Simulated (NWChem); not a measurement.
|  | SMILES | formula | geometry optimised at |
|---|---|---|---|
| A | O[Si@H]1O[SiH2]C1 | CH6O2Si2 | B3LYP/6-31G* (spherical d) |
| B | Cl[Si@@H]1CCO1 | C2H5ClOSi | PBE-D3(BJ)/def2-SVP |
| C | [NH]=[Mo](=[NH])([Cl])[Br] | MoN2H2BrCl | PBE0/def2-SVP |
| D | C[Si@@H](F)[SiH2]F | CH6F2Si2 | PBE0/def2-SVP |

Problem. Rank by dipole moment, lowest first, as NWChem gives it at B3LYP/def2-SVP; def2 core potentials past Kr. Flexible species stand in one conformer each, which need not be the lowest.

Solution. A (2.04 D), B (2.39 D), D (2.76 D), C (3.43 D)
